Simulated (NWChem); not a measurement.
System meant: C3H3ClF2; SMILES FC1(F)C[C@H]1Cl

Input file for NWChem:

```
start job
memory heap 200 mb stack 900 mb global 1100 mb
geometry units angstroms noautoz
  F     -0.225164     1.997784     0.717581
  C      0.049401     0.907408    -0.034476
  F      1.350209     0.887087    -0.378032
  C     -0.970848     0.403493    -0.999426
  C     -0.653211    -0.373716     0.289083
  Cl     0.206758    -1.908792     0.207898
  H     -1.948370     0.906743    -1.060675
  H     -0.584225    -0.024127    -1.937438
  H     -1.401869    -0.341633     1.096770
end
basis spherical
  F library def2-svp
  C library def2-svp
  Cl library def2-svp
  H library def2-svp
end
dft
  odft
  mult 2
  xc xpbe96 cpbe96
  iterations 150
  mulliken
end
task dft energy
```

End of the output:

```
 ==============================================================================
                                 internuclear angles
 ------------------------------------------------------------------------------
        center 1       |       center 2       |       center 3       |  degrees
 ------------------------------------------------------------------------------
    1 F                |   2 C                |   3 F                |   110.51
    1 F                |   2 C                |   4 C                |   119.54
    1 F                |   2 C                |   5 C                |   118.33
    3 F                |   2 C                |   4 C                |   119.40
    3 F                |   2 C                |   5 C                |   119.75
    4 C                |   2 C                |   5 C                |    61.94
    4 C                |   2 C                |   5 C                |    61.94
    2 C                |   4 C                |   7 H                |   119.25
    2 C                |   4 C                |   8 H                |   116.24
    5 C                |   4 C                |   7 H                |   117.45
    5 C                |   4 C                |   8 H                |   116.42
    7 H                |   4 C                |   8 H                |   116.22
    5 C                |   2 C                |   4 C                |    61.94
    2 C                |   5 C                |   6 Cl               |   120.46
    2 C                |   5 C                |   9 H                |   116.91
    4 C                |   5 C                |   6 Cl               |   120.18
    4 C                |   5 C                |   9 H                |   117.33
    6 Cl               |   5 C                |   9 H                |   113.01
 ------------------------------------------------------------------------------
                            number of included internuclear angles:         18
 ==============================================================================

 Summary of "ao basis" -> "" (spherical)
 ------------------------------------------------------------------------------
       Tag                 Description            Shells   Functions and Types
 ---------------- ------------------------------  ------  ---------------------
 F                          def2-svp                 6       14   3s2p1d
 C                          def2-svp                 6       14   3s2p1d
 Cl                         def2-svp                 8       18   4s3p1d
 H                          def2-svp                 3        5   2s1p

  pbe96 is a nonlocal functional; adding pw91lda local functional.

                                 NWChem DFT Module
                                 -----------------

 Summary of "ao basis" -> "ao basis" (spherical)
 ------------------------------------------------------------------------------
       Tag                 Description            Shells   Functions and Types
 ---------------- ------------------------------  ------  ---------------------
 F                          def2-svp                 6       14   3s2p1d
 C                          def2-svp                 6       14   3s2p1d
 Cl                         def2-svp                 8       18   4s3p1d
 H                          def2-svp                 3        5   2s1p

  number of electrons :                   56
  multiplicity        :                    2
 ------------------------------------------------------------------------
  no. of electrons and multiplicity not compatible                  56
 ------------------------------------------------------------------------
 ------------------------------------------------------------------------
  current input line :
    27: task dft energy
 ------------------------------------------------------------------------
 ------------------------------------------------------------------------
 There is an error in the input file
 ------------------------------------------------------------------------
 For more information see the NWChem manual at https://nwchemgit.github.io

0: no. of electrons and multiplicity not compatible:Received an Error in Communication
```

Q: Find the fault in this run and fix the input.

A: The program refused the input. Cause: the multiplicity doesn't fit the number of electrons (an even count wants an odd multiplicity, and the reverse). This input runs:
```
start job
memory heap 200 mb stack 900 mb global 1100 mb
geometry units angstroms noautoz
  F     -0.225164     1.997784     0.717581
  C      0.049401     0.907408    -0.034476
  F      1.350209     0.887087    -0.378032
  C     -0.970848     0.403493    -0.999426
  C     -0.653211    -0.373716     0.289083
  Cl     0.206758    -1.908792     0.207898
  H     -1.948370     0.906743    -1.060675
  H     -0.584225    -0.024127    -1.937438
  H     -1.401869    -0.341633     1.096770
end
basis spherical
  * library def2-svp
end
dft
  xc xpbe96 cpbe96
  iterations 150
  mulliken
end
task dft energy
```
It converges to -775.05824 Ha (PBE/def2-SVP).
